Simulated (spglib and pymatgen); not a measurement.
LaZn2 in Imma

Space group Imma (No. 74); a = 4.6700 Å, b = 7.5969 Å, c = 7.4820 Å, α = β = γ = 90.00°

```
atom  site  symmetry       x       y       z
----  ----  --------  ------  ------  ------
La      4e       mm2  0.0000  0.2500  0.5420
Zn      8h       m..  0.0000  0.0627  0.1638
```

Problem. Generate every atomic position in the conventional cell.

Solution. 12 atoms, in fractional coordinates:

```tsv
atom	x	y	z
La	0.0000	0.2500	0.5420
La	0.0000	0.7500	0.4580
La	0.5000	0.2500	0.9580
La	0.5000	0.7500	0.0420
Zn	0.0000	0.0627	0.1638
Zn	0.0000	0.4373	0.1638
Zn	0.0000	0.5627	0.8362
Zn	0.0000	0.9373	0.8362
Zn	0.5000	0.0627	0.3362
Zn	0.5000	0.4373	0.3362
Zn	0.5000	0.5627	0.6638
Zn	0.5000	0.9373	0.6638
```

The structure is the DFT-relaxed one (GGA, GGA+U or r2SCAN) of Materials Project entry mp-567258. (spglib and pymatgen; tolerance 0.01 Å.)
